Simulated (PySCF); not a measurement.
Gas-phase reaction: GaF + IF5 → GaI + 6 F

Computed with PySCF and rigid-rotor harmonic-oscillator thermochemistry at 1 bar. † marks an energy on the PBE0/def2-TZVP geometry and frequencies. CCSD(T) freezes the core. Open shells (unrestricted): F (multiplicity 2); the rest are closed-shell singlets. Spin-orbit splitting is ignored; it lowers the true energy and changes the entropy of F. I: scalar-relativistic def2 core potential, no spin-orbit coupling. Ga: all electrons, no relativistic terms. CCSD(T) isn't extrapolated to the basis-set limit.

CCSD(T)/def2-SVP† gives ΔH°(298 K) = 1197 kJ.

Problem. What do ωB97X-V/def2-TZVP†, ωB97M-V/def2-TZVP†, HF/def2-TZVP† give?

Solution. ωB97X-V/def2-TZVP†: 1570 kJ; ωB97M-V/def2-TZVP†: 1563 kJ; HF/def2-TZVP†: 583 kJ. For scale, ΔH°(298 K) is 1197 kJ at this level, 1563 kJ at ωB97M-V/def2-TZVP†, and runs from 583 to 2189 kJ over the 18 levels computed.
